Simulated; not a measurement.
System: CsH (rocksalt (001) film, 5 layers).

The cell holds 10 atoms: 5 Cs and 5 H. Cell: a = 4.509 Å, b = 4.509 Å, c = 47.400 Å, α = 90.0°, β = 90.0°, γ = 90.0°. It derives from CsH. Vacuum lies along c.

```xyz
10
Lattice="4.5085 0.0000 0.0000 0.0000 4.5085 0.0000 0.0000 0.0000 47.4000" Properties=species:S:1:pos:R:3
Cs    0.0000    0.0000   17.6470
H     2.2543    2.2543   17.7046
Cs    2.2543    2.2543   20.6783
H     0.0000    0.0000   20.6401
Cs    0.0000    0.0000   23.7000
H     2.2543    2.2543   23.7000
Cs    2.2543    2.2543   26.7217
H     0.0000    0.0000   26.7599
Cs    0.0000    0.0000   29.7530
H     2.2543    2.2543   29.6954
```

The structure was relaxed with LDA (ions only). The runs that relaxed it are not among those shown. Spin-orbit coupling is left out unless a run names it. PAW set soft_2, made with PBE.

Gaps computed with an electronic-structure code without a self-energy: LDA 1.96 eV and HSE06 3.22 eV.

Question: What gap should G0W0 on LDA give (4×4×1 mesh, 660 empty bands, screening to 45 eV, default PAW files)?

About 4.17 eV: on its mesh the run moves the gap from 1.96 eV by +2.22 eV. Among the scalar-relativistic levels given, HSE06 is nearest (−0.95 eV). Bands and cutoff are finite, so the gap is not at the basis limit. The miss can reach some tenths of an eV and take either sign; the mesh is an error of its own. In a film the band edges may be surface states, so its gap need not approach the bulk's. At these cutoffs the gaps of films stand short of the band limit, often by tenths of an eV, while the trend with thickness is less touched. The mesh in the plane is coarse for a sheet; gap and any exciton binding can still move on denser ones. The many-body steps are scalar-relativistic: spin-orbit coupling is not in them.

Measured cost of this study's runs, whether or not they are used above (CsH, 10 atoms, k-mesh 4×4×1, cutoff 420 eV), all on 4 threads of Arm Neoverse V2, shared host:

| run | level | empty bands | screening cutoff | frequencies | wall time |
| --- | --- | --- | --- | --- | --- |
| SCF and bands | LDA | – | – | – | 17 s |
| G0W0 | LDA | 660 | 45 eV | contour deformation | 7.2 min |
| SCF and bands | HSE06 | – | – | – | 5.6 min |

[Paths, hosts, dates, memory and timing lines, banners, echoed tables and standing remarks are left out of the program output.]

[Logs are printed without paths, hosts, clocks, repeated set-up lines and the standing remarks that a program may print on its own settings, such as how far it seeks lower states.]

[Runs of the session that timed out or met a known fault of the program may be left out.]

[Cells called generated may have been cut or substituted from an entry of the Crystallography Open Database or the Materials Project.]

[Hosts, paths, dates, database ids (printed as entryN), source tags and the programs' standing remarks are cut or masked in the printed files.]
